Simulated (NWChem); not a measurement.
```json
[
 {"": "A", "SMILES": "[F][Ge]([F])([F])[F]", "formula": "GeF4", "geometry optimised at": "B3LYP/6-31G* (spherical d)"},
 {"": "B", "SMILES": "[SiH2]=O", "formula": "SiH2O", "geometry optimised at": "PBE-D3(BJ)/def2-SVP"},
 {"": "C", "SMILES": "C=C(Cl)[SiH2]F", "formula": "C2H4ClFSi", "geometry optimised at": "PBE0/def2-SVP"},
 {"": "D", "SMILES": "F[SiH2]/C=C\\Cl", "formula": "C2H4ClFSi", "geometry optimised at": "PBE0/def2-SVP"}
]
```

Rank by dipole moment, lowest first, as NWChem gives it at PBE0/def2-TZVP. Flexible species stand in one conformer each, which need not be the lowest.

A (0.00 D), C (0.48 D), D (1.64 D), B (3.79 D)
